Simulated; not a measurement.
# Rh(111) / 3 layers Os(0001) / Rh(111): resistance against film thickness, part 2 of 3

How does the resistance across the layers grow with the film in Rh(111) / 3 layers Os(0001) / Rh(111)?

unnamed code; plane-wave DFT, PBEsol, PAW files; ballistic transport by layer matching (Landauer), zero bias.

So far. Step 2 (With 3 layers): The lead's potential steps by 5.5 meV from period to period, small in itself. The program estimates the junction's conductance to 3.4 % from the k-mesh, 0 % from the leads' distance from neutral and 4.4 % from their steps.

## (3) With 5 layers, film layers 5

The stack now holds 5 film layers; the k-mesh follows the cell, and the energies span -0.27 to 0.27 eV.

System of this step: Rh(111) / 5 layers Os(0001) / Rh(111). The cell holds 13 atoms: 8 Rh and 5 Os. Its edges and angles: a = 2.689 Å, b = 2.689 Å, c = 28.729 Å, α = 90.0°, β = 90.0°, γ = 120.0°. It derives from Rh and Os. Regions: lead, 8 atoms (8 Rh); films, 5 atoms (5 Os). The structure is stacked along c, and the current runs across the ab planes.

input.yaml

```yaml
crystal:
  lattice:
    - [2.6891977995, 0.0, 0.0]
    - [-1.3445988998, 2.3289136102, 0.0]
    - [0.0, 0.0, 28.728662774]
  atoms:
    - { symbol: Rh, position: [0.0, 0.0, 0.0382148105] }
    - { symbol: Rh, position: [0.3333333333, 0.6666666667, 0.1146444316] }
    - { symbol: Rh, position: [0.6666666667, 0.3333333333, 0.1910740526] }
    - { symbol: Rh, position: [0.0, 0.0, 0.2675036736] }
    - { symbol: Os, position: [0.3333333333, 0.6666666667, 0.3445747873] }
    - { symbol: Os, position: [0.6666666667, 0.3333333333, 0.4222873937] }
    - { symbol: Os, position: [0.3333333333, 0.6666666667, 0.5] }
    - { symbol: Os, position: [0.6666666667, 0.3333333333, 0.5777126063] }
    - { symbol: Os, position: [0.3333333333, 0.6666666667, 0.6554252127] }
    - { symbol: Rh, position: [0.6666666667, 0.3333333333, 0.7324963264] }
    - { symbol: Rh, position: [0.0, 0.0, 0.8089259474] }
    - { symbol: Rh, position: [0.3333333333, 0.6666666667, 0.8853555684] }
    - { symbol: Rh, position: [0.6666666667, 0.3333333333, 0.9617851895] }
kpoints:
  mp_grid: { grid: [16, 16, 1] }
hamiltonian:
  xc: pbesol
scf:
  occupations: { method: fermi_dirac, width: 0.1 }
output:
  transmission:
    leads: [[0, 1]]
    kmesh: [32, 32]
    e_range: [-0.27, 0.27]
    de: 0.036
  write_potential: true
  write_density: true
  volumetric_format: npy
```

Run with:

```sh
> dft run input.yaml --threads 4 --pin off --max-ram 8192MiB --backend cpu --events-out ev --progress --plain --runs-dir out
```

Numbers of over 12 decimals in the logs are rounded to 6 here.

The log of the run:

```text
[...]
Crystal: 13 atoms, lattice volume = 179.925 Å³
Basis set: ecut = 420 eV, 3583 PW (Γ)
Bands: 130, of which v1, the nominal top of the filled ones, is band 108 counted from 1 (107 counted from 0)
Symmetry: 6 space group operations
[...]
k-points: 30 of 256 (time reversal used)
[...]
--- Transmission ---
  basis      : 55 plane waves across, 50 finite elements along
  points     : 102, standing for a mesh of 32 x 32
[...]
filled         : 1.1 meV under the level at which it is neutral
    channels       : 1.792969e0 a spin
[...]
slowest decay  : 0.0354 /Å at (0.4062, 0.1875)
  junction   : crystal 0 to crystal 0, 0.70 to 27.23 Å
    transmission   : 7.674119e-1 a spin
[...]
resistance     : 6.1400e-4 Ω µm² beyond half of each lead's own
[key lines of the parts left out:]
SCF converged after 9 iterations
Free energy (F): -106965.106703 eV
Fermi energy:    23.652754 eV
```

Elapsed: 76 s, on 4 threads of Arm Neoverse V2, shared host; peak memory 1 GiB; 3.8 min of CPU time.

Numbers from this step:

```
free energy                                                                : -106965.1067 eV
energy at zero smearing                                                    : -106964.8750 eV
Fermi energy                                                               : 23.65 eV
step of the lead's potential                                               : 5.8 meV
lead conductance per cell                                                  : 1.796 G₀
conductance of the junction                                                : 9.40e14 S/m²
junction conductance per cell                                              : 0.7596 G₀
estimated errors of the junction's conductance                             : 0.3, 0.6, 3.6, 4, 0 % (energy step, band edges, k-mesh, leads' steps, distance from neutral)
area resistance that the stack adds (contact term taken off, spin by spin) : 0.614 fΩ m²
```

Per spin. The transmission, zone mean by energy, zero at the Fermi level:

```csv
energy (eV),"transmission, zone mean"
-0.270,0.766
-0.234,0.754
-0.198,0.746
-0.162,0.752
-0.126,0.751
-0.090,0.727
-0.054,0.736
-0.018,0.755
0.018,0.767
0.054,0.775
0.090,0.770
0.126,0.777
0.162,0.811
0.198,0.819
0.234,0.796
0.270,0.773
```

The conductance of the junction is 9.4e14 S/m², 16 % under the 1.1e15 S/m² of the last finished run.

## (4) With 6 layers, film layers 6

The stack now holds 6 film layers; the k-mesh follows the cell, and the energies span -0.27 to 0.27 eV.

System of this step: Rh(111) / 6 layers Os(0001) / Rh(111). The cell holds 14 atoms: 8 Rh and 6 Os. Cell: a = 2.689 Å, b = 2.689 Å, c = 31.000 Å, α = 92.5°, β = 87.5°, γ = 120.0°. It derives from Rh and Os. Regions: lead, 8 atoms (8 Rh); films, 6 atoms (6 Os). The structure is stacked along c, and the current runs across the ab planes.

input.yaml

```yaml
crystal:
  lattice:
    - [2.6891977995, 0.0, 0.0]
    - [-1.3445988998, 2.3289136102, 0.0]
    - [1.3445988998, -0.7763045367, 30.9612420348]
  atoms:
    - { symbol: Rh, position: [0.9881802717, 0.0118197283, 0.0354591848] }
    - { symbol: Rh, position: [0.2978741485, 0.7021258515, 0.1063775545] }
    - { symbol: Rh, position: [0.6075680253, 0.3924319747, 0.1772959242] }
    - { symbol: Rh, position: [0.917261902, 0.082738098, 0.2482142939] }
    - { symbol: Os, position: [0.226757367, 0.773242633, 0.319727899] }
    - { symbol: Os, position: [0.5360544202, 0.4639455798, 0.3918367394] }
    - { symbol: Os, position: [0.1786848067, 0.8213151933, 0.4639455798] }
    - { symbol: Os, position: [0.4879818599, 0.5120181401, 0.5360544202] }
    - { symbol: Os, position: [0.1306122465, 0.8693877535, 0.6081632606] }
    - { symbol: Os, position: [0.4399092997, 0.5600907003, 0.680272101] }
    - { symbol: Rh, position: [0.7494047646, 0.2505952354, 0.7517857061] }
    - { symbol: Rh, position: [0.0590986414, 0.9409013586, 0.8227040758] }
    - { symbol: Rh, position: [0.3687925182, 0.6312074818, 0.8936224455] }
    - { symbol: Rh, position: [0.6784863949, 0.3215136051, 0.9645408152] }
kpoints:
  mp_grid: { grid: [16, 16, 1] }
hamiltonian:
  xc: pbesol
scf:
  occupations: { method: fermi_dirac, width: 0.1 }
output:
  transmission:
    leads: [[0, 1]]
    kmesh: [32, 32]
    e_range: [-0.27, 0.27]
    de: 0.036
  write_potential: true
  write_density: true
  volumetric_format: npy
```

The log of the run:

```text
[...]
--- Transmission ---
  basis      : 55 plane waves across, 55 finite elements along
  points     : 273, standing for a mesh of 32 x 32
[...]
filled         : 3.5 meV under the level at which it is neutral
    channels       : 1.804688e0 a spin
[...]
slowest decay  : 0.0430 /Å at (0.4062, 0.1875)
  junction   : crystal 0 to crystal 0, 0.70 to 29.46 Å
    transmission   : 7.397822e-1 a spin
[...]
resistance     : 6.3939e-4 Ω µm² beyond half of each lead's own
[key lines of the parts left out:]
SCF converged after 9 iterations
Free energy (F): -118216.084322 eV
Fermi energy:    23.795233 eV
```

The job ended after 2.7 min (4 threads; peak memory 1.7 GiB; 9.3 min of CPU time).

Numbers from this step:

- free energy: -118216.0843 eV
- energy at zero smearing: -118215.8405 eV
- Fermi energy: 23.80 eV
- step of the lead's potential: 4.7 meV
- estimated errors of the lead's conductance: 0, 3, 0.1 % (band edges, k-mesh, distance from neutral)
- lead conductance per cell: 1.795 G₀
- conductance of the junction: 9.18e14 S/m²
- junction conductance per cell: 0.7417 G₀
- estimated errors of the junction's conductance: 0.2, 0.3, 4.8, 4.9, 0.2 % (energy step, band edges, k-mesh, leads' steps, distance from neutral)
- area resistance that the stack adds (contact term taken off, spin by spin): 0.6394 fΩ m²

Per spin. Table of transmission, zone mean by energy, zero at the Fermi level:

```csv
energy (eV),"transmission, zone mean"
-0.270,0.841
-0.234,0.840
-0.198,0.849
-0.162,0.831
-0.126,0.809
-0.090,0.767
-0.054,0.759
-0.018,0.746
0.018,0.740
0.054,0.727
0.090,0.696
0.126,0.684
0.162,0.681
0.198,0.682
0.234,0.674
0.270,0.670
```

The conductance of the junction is 9.2e14 S/m², 2.3 % under the 9.4e14 S/m² of the last finished run, within the error estimates, leads' steps apart, of 3.6 and 4.8 %.

## (5) With 8 layers, film layers 8

The stack now holds 8 film layers; the k-mesh follows the cell, and the energies span -0.27 to 0.27 eV.

System of this step: Rh(111) / 8 layers Os(0001) / Rh(111). The cell holds 16 atoms: 8 Rh and 8 Os. Cell: a = 2.689 Å, b = 2.689 Å, c = 35.460 Å, α = 92.2°, β = 87.8°, γ = 120.0°. It derives from Rh and Os. Regions: lead, 8 atoms (8 Rh); films, 8 atoms (8 Os). The structure is stacked along c, and the current runs across the ab planes.

input.yaml

```yaml
crystal:
  lattice:
    - [2.6891977995, 0.0, 0.0]
    - [-1.3445988998, 2.3289136102, 0.0]
    - [1.3445988998, -0.7763045367, 35.4264005564]
  atoms:
    - { symbol: Rh, position: [0.9896700353, 0.0103299647, 0.0309898942] }
    - { symbol: Rh, position: [0.3023434392, 0.6976565608, 0.0929696825] }
    - { symbol: Rh, position: [0.615016843, 0.384983157, 0.1549494709] }
    - { symbol: Rh, position: [0.9276902469, 0.0723097531, 0.2169292593] }
    - { symbol: Os, position: [0.2401902469, 0.7598097531, 0.2794292593] }
    - { symbol: Os, position: [0.552516843, 0.447483157, 0.3424494709] }
    - { symbol: Os, position: [0.1981767725, 0.8018232275, 0.4054696825] }
    - { symbol: Os, position: [0.5105033686, 0.4894966314, 0.4684898942] }
    - { symbol: Os, position: [0.1561632981, 0.8438367019, 0.5315101058] }
    - { symbol: Os, position: [0.4684898942, 0.5315101058, 0.5945303175] }
    - { symbol: Os, position: [0.1141498236, 0.8858501764, 0.6575505291] }
    - { symbol: Os, position: [0.4264764198, 0.5735235802, 0.7205707407] }
    - { symbol: Rh, position: [0.7389764198, 0.2610235802, 0.7830707407] }
    - { symbol: Rh, position: [0.0516498236, 0.9483501764, 0.8450505291] }
    - { symbol: Rh, position: [0.3643232275, 0.6356767725, 0.9070303175] }
    - { symbol: Rh, position: [0.6769966314, 0.3230033686, 0.9690101058] }
kpoints:
  mp_grid: { grid: [16, 16, 1] }
hamiltonian:
  xc: pbesol
scf:
  occupations: { method: fermi_dirac, width: 0.1 }
output:
  transmission:
    leads: [[0, 1]]
    kmesh: [32, 32]
    e_range: [-0.27, 0.27]
    de: 0.036
  write_potential: true
  write_density: true
  volumetric_format: npy
```

The log of the run:

```text
[...]
Crystal: 16 atoms, lattice volume = 221.872 Å³
Basis set: ecut = 420 eV, 4397 PW (Γ)
Bands: 159, of which v1, the nominal top of the filled ones, is band 132 counted from 1 (131 counted from 0)
Symmetry: 4 space group operations
k-points: 73 of 256
[...]
--- Transmission ---
  basis      : 55 plane waves across, 62 finite elements along
  points     : 273, standing for a mesh of 32 x 32
[...]
filled         : 4.4 meV under the level at which it is neutral
    channels       : 1.800781e0 a spin
[...]
slowest decay  : 0.0466 /Å at (0.4062, 0.4062)
  junction   : crystal 0 to crystal 0, 0.70 to 33.93 Å
    transmission   : 7.953719e-1 a spin
[...]
resistance     : 6.1662e-4 Ω µm² beyond half of each lead's own
[key lines of the parts left out:]
SCF converged after 7 iterations
Free energy (F): -140718.134673 eV
Fermi energy:    24.063064 eV
```

Wall time 3.1 min (4 threads); peak memory 2.1 GiB; 11 min of CPU time.

Numbers from this step:

| Property | Result |
| --- | --- |
| free energy | -140718.1347 eV |
| energy at zero smearing | -140717.8696 eV |
| Fermi energy | 24.06 eV |
| step of the lead's potential | 3.8 meV |
| lead conductance per cell | 1.794 G₀ |
| conductance of the junction | 9.37e14 S/m² |
| junction conductance per cell | 0.7575 G₀ |
| estimated errors of the junction's conductance | 0.5, 0.7, 4.7, 3.9, 0.4 % (energy step, band edges, k-mesh, leads' steps, distance from neutral) |
| area resistance that the stack adds (contact term taken off, spin by spin) | 0.6166 fΩ m² |

Per spin. Transmission, zone mean against energy, zero at the Fermi level:

```csv
energy (eV),"transmission, zone mean"
-0.270,0.666
-0.234,0.652
-0.198,0.647
-0.162,0.654
-0.126,0.658
-0.090,0.664
-0.054,0.688
-0.018,0.758
0.018,0.795
0.054,0.779
0.090,0.755
0.126,0.734
0.162,0.693
0.198,0.652
0.234,0.603
0.270,0.574
```

The conductance of the junction is 9.4e14 S/m², 2.1 % over the 9.2e14 S/m² of the last finished run, within the error estimates, leads' steps apart, of 4.8 and 4.7 %.

## (6) With 10 layers, film layers 10

The stack now holds 10 film layers; the k-mesh follows the cell, and the energies span -0.27 to 0.27 eV.

System of this step: Rh(111) / 10 layers Os(0001) / Rh(111). The cell holds 18 atoms: 8 Rh and 10 Os. Its edges and angles: a = 2.689 Å, b = 2.689 Å, c = 39.922 Å, α = 91.9°, β = 88.1°, γ = 120.0°. It derives from Rh and Os. Regions: lead, 8 atoms (8 Rh); films, 10 atoms (10 Os). The structure is stacked along c, and the current runs across the ab planes.

input.yaml

```yaml
crystal:
  lattice:
    - [2.6891977995, 0.0, 0.0]
    - [-1.3445988998, 2.3289136102, 0.0]
    - [1.3445988998, -0.7763045367, 39.891559078]
  atoms:
    - { symbol: Rh, position: [0.9908262932, 0.0091737068, 0.0275211205] }
    - { symbol: Rh, position: [0.3058122128, 0.6941877872, 0.0825633615] }
    - { symbol: Rh, position: [0.6207981325, 0.3792018675, 0.1376056025] }
    - { symbol: Rh, position: [0.9357840522, 0.0642159478, 0.1926478435] }
    - { symbol: Os, position: [0.2506159775, 0.7493840225, 0.2481520676] }
    - { symbol: Os, position: [0.5652939084, 0.4347060916, 0.3041182748] }
    - { symbol: Os, position: [0.2133051727, 0.7866948273, 0.360084482] }
    - { symbol: Os, position: [0.5279831036, 0.4720168964, 0.4160506892] }
    - { symbol: Os, position: [0.1759943679, 0.8240056321, 0.4720168964] }
    - { symbol: Os, position: [0.4906722988, 0.5093277012, 0.5279831036] }
    - { symbol: Os, position: [0.1386835631, 0.8613164369, 0.5839493108] }
    - { symbol: Os, position: [0.453361494, 0.546638506, 0.639915518] }
    - { symbol: Os, position: [0.1013727583, 0.8986272417, 0.6958817252] }
    - { symbol: Os, position: [0.4160506892, 0.5839493108, 0.7518479324] }
    - { symbol: Rh, position: [0.7308826145, 0.2691173855, 0.8073521565] }
    - { symbol: Rh, position: [0.0458685342, 0.9541314658, 0.8623943975] }
    - { symbol: Rh, position: [0.3608544538, 0.6391455462, 0.9174366385] }
    - { symbol: Rh, position: [0.6758403735, 0.3241596265, 0.9724788795] }
kpoints:
  mp_grid: { grid: [16, 16, 1] }
hamiltonian:
  xc: pbesol
scf:
  occupations: { method: fermi_dirac, width: 0.1 }
output:
  transmission:
    leads: [[0, 1]]
    kmesh: [32, 32]
    e_range: [-0.27, 0.27]
    de: 0.036
  write_potential: true
  write_density: true
  volumetric_format: npy
```

The log of the run:

```text
[...]
Crystal: 18 atoms, lattice volume = 249.837 Å³
Basis set: ecut = 420 eV, 4957 PW (Γ)
Bands: 178, of which v1, the nominal top of the filled ones, is band 148 counted from 1 (147 counted from 0)
Symmetry: 4 space group operations
k-points: 73 of 256
[...]
--- Transmission ---
  basis      : 55 plane waves across, 70 finite elements along
  points     : 273, standing for a mesh of 32 x 32
[...]
filled         : 4.4 meV under the level at which it is neutral
    channels       : 1.804688e0 a spin
[...]
slowest decay  : 0.0464 /Å at (0.4062, 0.1875)
  junction   : crystal 0 to crystal 0, 0.70 to 38.39 Å
    transmission   : 6.124513e-1 a spin
[...]
resistance     : 8.6737e-4 Ω µm² beyond half of each lead's own
[key lines of the parts left out:]
SCF converged after 8 iterations
Free energy (F): -163220.180578 eV
Fermi energy:    24.266438 eV
```

The job ended after 3.6 min (4 threads; peak memory 2.5 GiB; 12 min of CPU time).

This step gave:

| Property | Result |
| --- | --- |
| free energy | -163220.1806 eV |
| energy at zero smearing | -163219.8964 eV |
| Fermi energy | 24.27 eV |
| conductance of the junction | 7.59e14 S/m² |
| junction conductance per cell | 0.6134 G₀ |
| estimated errors of the junction's conductance | 0.3, 0.8, 6, 22.9, 0 % (energy step, band edges, k-mesh, leads' steps, distance from neutral) |
| area resistance that the stack adds (contact term taken off, spin by spin) | 0.8674 fΩ m² |

[end of part 2 of 3]

[Logs are printed without paths, hosts, clocks, repeated set-up lines and the standing remarks that a program may print on its own settings, such as how far it seeks lower states.]

[Hosts, paths, dates, database ids (printed as entryN), source tags and the programs' standing remarks are cut or masked in the printed files.]
